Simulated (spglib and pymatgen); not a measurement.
Space group Im-3 (No. 204); a = 10.2460 Å, b = 10.2460 Å, c = 10.2460 Å, α = 90.00°, β = 90.00°, γ = 90.00°

```json
[
 {"atom": "La", "site": "24g", "symmetry": "m..", "x": "0.0000", "y": "0.1823", "z": "0.3127"},
 {"atom": "Ni", "site": "12e", "symmetry": "mm2..", "x": "0.0000", "y": "0.5000", "z": "0.1250"},
 {"atom": "Pb", "site": "2a", "symmetry": "m-3.", "x": "0.0000", "y": "0.0000", "z": "0.0000"}
]
```

**Question.** Which lines does a powder of this crystal give with neutron radiation (λ = 1.5401 Å)?

**Answer.** Simulated powder pattern, neutron, λ = 1.5401 Å (kinematic, ideal powder, no thermal factors, coherent scattering alone; the 30 strongest lines at most, above 1 %, up to 2θ = 90°):

```json
[
 {"2θ (°)": "12.20", "d (Å)": "7.245", "I/Imax (%)": "10", "hkl": "(110)"},
 {"2θ (°)": "17.29", "d (Å)": "5.123", "I/Imax (%)": "16", "hkl": "(200)"},
 {"2θ (°)": "27.50", "d (Å)": "3.240", "I/Imax (%)": "3.8", "hkl": "(310)+(301)"},
 {"2θ (°)": "30.18", "d (Å)": "2.958", "I/Imax (%)": "15", "hkl": "(222)"},
 {"2θ (°)": "32.66", "d (Å)": "2.738", "I/Imax (%)": "100", "hkl": "(321)+(312)"},
 {"2θ (°)": "34.99", "d (Å)": "2.562", "I/Imax (%)": "9.3", "hkl": "(400)"},
 {"2θ (°)": "37.19", "d (Å)": "2.415", "I/Imax (%)": "15", "hkl": "(330)+(411)"},
 {"2θ (°)": "39.28", "d (Å)": "2.291", "I/Imax (%)": "1.8", "hkl": "(402)+(420)"},
 {"2θ (°)": "41.28", "d (Å)": "2.184", "I/Imax (%)": "2.5", "hkl": "(332)"},
 {"2θ (°)": "45.07", "d (Å)": "2.009", "I/Imax (%)": "55", "hkl": "(413)+(510)"},
 {"2θ (°)": "48.62", "d (Å)": "1.871", "I/Imax (%)": "3.7", "hkl": "(512)+(521)"},
 {"2θ (°)": "51.98", "d (Å)": "1.757", "I/Imax (%)": "22", "hkl": "(503)+(530)"},
 {"2θ (°)": "53.61", "d (Å)": "1.708", "I/Imax (%)": "28", "hkl": "(600)+(442)"},
 {"2θ (°)": "55.20", "d (Å)": "1.662", "I/Imax (%)": "30", "hkl": "(532)+(611)"},
 {"2θ (°)": "58.30", "d (Å)": "1.581", "I/Imax (%)": "11", "hkl": "(541)+(514)"},
 {"2θ (°)": "61.29", "d (Å)": "1.511", "I/Imax (%)": "4.5", "hkl": "(631)+(613)"},
 {"2θ (°)": "62.76", "d (Å)": "1.479", "I/Imax (%)": "3.7", "hkl": "(444)"},
 {"2θ (°)": "64.20", "d (Å)": "1.449", "I/Imax (%)": "31", "hkl": "(534)+(543)"},
 {"2θ (°)": "65.63", "d (Å)": "1.421", "I/Imax (%)": "3.7", "hkl": "(604)+(640)"},
 {"2θ (°)": "67.05", "d (Å)": "1.394", "I/Imax (%)": "4.8", "hkl": "(721)+(633)"},
 {"2θ (°)": "68.45", "d (Å)": "1.369", "I/Imax (%)": "6.1", "hkl": "(624)+(642)"},
 {"2θ (°)": "72.57", "d (Å)": "1.301", "I/Imax (%)": "26", "hkl": "(723)+(732)"},
 {"2θ (°)": "75.26", "d (Å)": "1.261", "I/Imax (%)": "8.5", "hkl": "(741)+(714)"},
 {"2θ (°)": "76.60", "d (Å)": "1.243", "I/Imax (%)": "4.8", "hkl": "(644)+(820)"},
 {"2θ (°)": "77.92", "d (Å)": "1.225", "I/Imax (%)": "22", "hkl": "(635)+(653)"},
 {"2θ (°)": "79.24", "d (Å)": "1.208", "I/Imax (%)": "39", "hkl": "(822)+(660)"},
 {"2θ (°)": "80.56", "d (Å)": "1.191", "I/Imax (%)": "52", "hkl": "(813)+(831)"},
 {"2θ (°)": "85.78", "d (Å)": "1.131", "I/Imax (%)": "7.0", "hkl": "(833)+(901)"},
 {"2θ (°)": "87.07", "d (Å)": "1.118", "I/Imax (%)": "6.8", "hkl": "(824)+(842)"},
 {"2θ (°)": "88.37", "d (Å)": "1.105", "I/Imax (%)": "7.8", "hkl": "(921)+(716)"}
]
```

Coordinates from mp-1211984 of the Materials Project (computed, not measured). Analysis: spglib and pymatgen, 0.01 Å.
